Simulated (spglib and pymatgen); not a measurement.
Space group P-3m1 (No. 164); a = b = 2.976 Å, c = 14.518 Å, α = β = 90.00°, γ = 120.00°

```csv
atom,site,symmetry,x,y,z
Li,2d,3m.,0.6667,0.3333,0.3385
Li,1a,-3m.,0.0000,0.0000,0.0000
Li,1b,-3m.,0.0000,0.0000,0.5000
V,2d,3m.,0.3333,0.6667,0.1686
O,2d,3m.,0.6667,0.3333,0.0909
O,2c,3m.,0.0000,0.0000,0.2464
F,2d,3m.,0.3333,0.6667,0.4190
```

Task: Decompose the zone-centre vibrations into irreducible representations and say which are IR or Raman active.

Result: Point group -3m, 12 atoms in the primitive cell, 36 modes. Γ = 5A1g + 5Eg + 7A2u + 7Eu. Acoustic: A2u + Eu. IR active: 6A2u + 6Eu. Raman active: 5A1g + 5Eg. Silent: none. (Labels as in phonopy's character tables, standard setting.)

Structure: Materials Project mp-753128, relaxed with DFT. Analysis: spglib and pymatgen, 0.01 Å.
